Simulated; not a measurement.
DFT, PBE, plane waves, the program's default PAW files: AlGaN2, atoms displaced (from the phase in space group 156, mp-1228894), 4 atoms. Basis and mesh were picked for this test and aren't claimed converged.

* **cell**: 3.15, 3.15, 5.10 Å; 90, 90, 120°
* **distance to the nearest atom**: 1.86 to 1.90 Å
* **task**: single point
* **k mesh**: 8×8×6
* **hamiltonian.xc**: pbe
* **kind of files**: paw
* **scf.occupations.method**: fermi_dirac
* **scf.occupations.width**: 0.05 eV
* **output.forces**: true
* **binding of workers (--pin)**: off
* **k-point pools (--kpoint-pools)**: 1
* **memory maximum (--max-ram)**: 8GiB
* **accuracy**: medium (default)
* **basis.precision**: auto (default)
* **basis.xc_grid**: 2 (default)
* **scf.mixing.algorithm**: auto (default)
* **scf.mixing.preconditioner**: auto (default)
* **scf.convergence.dr2_threshold**: 1e-07 (default)
* **scf.lower_state_search**: light (default)
* **k-points after symmetry**: 196
* **bands at the start**: 17
* **electrons**: 26
* **plane waves at Γ**: 845
* **cutoff (eV)**: 420
* **FFT grid**: 24×24×36
* **symmetry operations**: 1

One run each.

All on 4 threads. Base settings, kept where nothing else is said: scf.eigensolver.kind = auto (default), scf.eigensolver.mixed_precision = false (default), scf.eigensolver.cushion = auto (default), scf.eigensolver.full_accuracy = false (default), scf.algorithm = auto (default) (scf.eigensolver.max_subspace_factor, scf.eigensolver.real_solve not set). The settings tried:
- scf.eigensolver.kind = davidson, scf.eigensolver.max_subspace_factor = 2
- scf.eigensolver.kind = davidson, scf.eigensolver.max_subspace_factor = 6
- scf.algorithm = direct_min
- scf.eigensolver.full_accuracy = true
- scf.eigensolver.kind = davidson, scf.eigensolver.mixed_precision = true
- scf.eigensolver.mixed_precision = true
- the base settings
- scf.eigensolver.real_solve = false
- scf.algorithm = density_mixing
- scf.eigensolver.kind = davidson
- scf.eigensolver.kind = davidson, scf.eigensolver.cushion = true

Question: Name the extremes by applications of H to a band: fewest, most, and any that don't converge.

Answer: Fewest applications of H to a band, with those close behind: scf.eigensolver.real_solve = false (53937); the base settings (53961); scf.algorithm = density_mixing (53961). Most among those that reach the base run's result: scf.algorithm = direct_min (140100). All converged.

```csv
setting,applications of H to a band,"SCF iterations (all cycles of the run, searches included)",end
scf.eigensolver.real_solve = false,53937,6,converged
the base settings,53961,6,converged
scf.algorithm = density_mixing,53961,6,converged
"scf.eigensolver.kind = davidson, scf.eigensolver.max_subspace_factor = 6",71744,6,converged
scf.eigensolver.kind = davidson,75725,6,converged
"scf.eigensolver.kind = davidson, scf.eigensolver.cushion = true",79295,6,converged
"scf.eigensolver.kind = davidson, scf.eigensolver.mixed_precision = true",82563,6,converged
scf.eigensolver.mixed_precision = true,82563,6,converged
"scf.eigensolver.kind = davidson, scf.eigensolver.max_subspace_factor = 2",85914,6,converged
scf.eigensolver.full_accuracy = true,99349,6,converged
scf.algorithm = direct_min,140100,5,converged
```

An iteration's cost differs between solvers, so these counts don't give the time.

Keys are those of the program.
